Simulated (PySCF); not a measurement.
Gas-phase reaction: (CH3)3SiH + 2 SiH + 3 CH4 → 3 (CH3)2SiH2

Energies from PySCF (xtb for GFN2), thermal terms from the rigid-rotor harmonic-oscillator model, ideal gas at 1 bar. † marks an energy on the PBE0/def2-TZVP geometry and frequencies; other levels use their own. MP2 freezes the core. 6-31G* has spherical d functions here. Open shells (unrestricted): SiH (multiplicity 2); the rest are closed-shell singlets. GFN2 has no spin-polarisation term. Spin-orbit splitting is ignored; it lowers the true energy and changes the entropy of SiH. B3LYP is the form with VWN-RPA correlation. MP2 isn't extrapolated to the basis-set limit.

```csv
level,"ΔH°(298 K), kJ"
B3LYP/6-31G*,(withheld)
B3LYP/def2-TZVP†,-587
GFN2-xTB,-635
HF/6-31G*,(withheld)
M06-2X/def2-TZVP†,-634
MP2/def2-SVP†,-614
PBE0/def2-SVP†,-635
PBE0/def2-TZVP,-636
r2SCAN/def2-TZVP†,(withheld)
ωB97M-V/def2-TZVP†,-643
ωB97X-V/def2-TZVP†,(withheld)
```

Some entries are withheld; supply them.


- B3LYP/6-31G*, ΔH°(298 K), kJ: -565
- HF/6-31G*, ΔH°(298 K), kJ: -485
- r2SCAN/def2-TZVP†, ΔH°(298 K), kJ: -656
- ωB97X-V/def2-TZVP†, ΔH°(298 K), kJ: -664
